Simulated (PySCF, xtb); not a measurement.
C4H5BO2, SMILES C1=COB(C=C)O1. One conformer was computed; it need not be the lowest.

Harmonic wavenumbers (cm⁻¹) from GFN2-xTB (xtb) at its own minimum, in rising order: 75, 147, 199, 395, 494, 575, 580, 693, 748, 801, 822, 864, 925, 985, 1038, 1060, 1075, 1090, 1163, 1241, 1264, 1301, 1410, 1579, 1663, 3052, 3089, 3121, 3162, 3179.

**Question.** What does PySCF 2.14.0 with PBE-D3(BJ)/def2-SVP give at its own minimum? (Estimate from the structure and the level; the computed values follow.)

**Answer.** 90, 157, 215, 403, 486, 580, 587, 715, 734, 801, 818, 873, 948, 974, 1013, 1080, 1085, 1141, 1168, 1228, 1315, 1340, 1409, 1592, 1641, 3060, 3084, 3155, 3194, 3218. Paired by order, the mean absolute difference is 17 cm⁻¹ and the zero-point energies are 54.0 and 54.5 kcal/mol.
